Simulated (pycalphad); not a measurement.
All values are pycalphad results on the COST 507 light-alloy database (1999) (1 atm), not direct measurements. These are 1990s assessments: newer ones move some temperatures and phases. Diffusion is slow at the low end, where real alloys seldom reach equilibrium.

Molar enthalpy of Li-56.2Al (at.%) in equilibrium (SER reference):

| T (K) | H (kJ/mol) | phases |
|---|---|---|
| 1600 | 36.05 | liquid |
| 1500 | 32.97 | liquid |
| 1400 | 29.91 | liquid |
| 1300 | 26.85 | liquid |
| 1200 | 23.80 | liquid |
| 1100 | 20.76 | liquid |
| 1050 | 19.23 | liquid |
| 1000 | 17.71 | liquid |
| 900 | 1.60 | ALLI + liquid |
| 850 | -2.00 | ALLI + fcc |
| 800 | -3.58 | ALLI + fcc |
| 700 | -6.64 | ALLI + fcc |
| 600 | -9.62 | ALLI + fcc |
| 500 | -12.54 | ALLI + fcc |
| 400 | -15.36 | ALLI + fcc |

Cooling from 1000 K to 850 K, across the freezing range, releases 19.7 kJ/mol, or 1080 J/g. The slope is 30 J/(mol K) in the liquid and 32 J/(mol K) just below the solidus, where it includes any heat of precipitation. Liquidus 970 K, solidus 869 K. Changes were sought between steps of 50 K, so a narrower field can be missed.

Database names, with the compositions (at.%) that they take in these runs: ALLI: Al 52-54 Li 46-48.
